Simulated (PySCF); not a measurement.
Gas-phase reaction: 2 CH3NH2 → 2 NH3 + C2H4

Computed with PySCF (xtb for GFN2) and rigid-rotor harmonic-oscillator thermochemistry at 1 bar. † marks an energy on the PBE0/def2-TZVP geometry and frequencies; other levels use their own. MP2 and CCSD(T) freeze the core. All species are closed-shell singlets. MP2 isn't extrapolated to the basis-set limit. CCSD(T) isn't extrapolated to the basis-set limit.

```json
[
 {"level": "BLYP/def2-TZVP†", "ΔH°(298 K), kJ": "-8"},
 {"level": "CCSD(T)/def2-SVP†", "ΔH°(298 K), kJ": "[?]"},
 {"level": "GFN2-xTB", "ΔH°(298 K), kJ": "119"},
 {"level": "M06-2X/def2-TZVP†", "ΔH°(298 K), kJ": "22"},
 {"level": "MP2/def2-TZVPP†", "ΔH°(298 K), kJ": "[?]"},
 {"level": "PBE/def2-SVP", "ΔH°(298 K), kJ": "49"},
 {"level": "PBE/def2-TZVP†", "ΔH°(298 K), kJ": "19"},
 {"level": "PBE0/def2-QZVP†", "ΔH°(298 K), kJ": "23"},
 {"level": "PBE0/def2-SVP†", "ΔH°(298 K), kJ": "[?]"},
 {"level": "r2SCAN/def2-TZVP†", "ΔH°(298 K), kJ": "[?]"}
]
```

Question: Complete the blanks.

Answer: 
- CCSD(T)/def2-SVP†, ΔH°(298 K), kJ: 27
- MP2/def2-TZVPP†, ΔH°(298 K), kJ: 10
- PBE0/def2-SVP†, ΔH°(298 K), kJ: 56
- r2SCAN/def2-TZVP†, ΔH°(298 K), kJ: 19
